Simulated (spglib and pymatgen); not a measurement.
Space group C222₁ (No. 20); a = 4.335 Å, b = 22.450 Å, c = 4.373 Å, α = 90.00°, β = 90.00°, γ = 90.00°

| atom | site | symmetry | x | y | z |
|---|---|---|---|---|---|
| Sm | 4b | .2. | 0.0000 | 0.1373 | 0.7500 |
| Ga | 4a | 2.. | 0.8416 | 0.0000 | 0.0000 |
| Sb | 4b | .2. | 0.0000 | 0.2498 | 0.2500 |
| Sb | 4b | .2. | 0.0000 | 0.5923 | 0.2500 |

### Question
Do the factor-group analysis of the Γ-point phonons.

### Answer
Point group 222, 8 atoms in the primitive cell, 24 modes. Γ = 4A + 8B1 + 5B2 + 7B3. Acoustic: B1 + B2 + B3. IR active: 7B1 + 4B2 + 6B3. Raman active: 4A + 7B1 + 4B2 + 6B3. Silent: none. (Labels as in phonopy's character tables, standard setting.)

Structure: Materials Project mp-10393, relaxed with DFT. By spglib and pymatgen, symprec 0.01 Å.
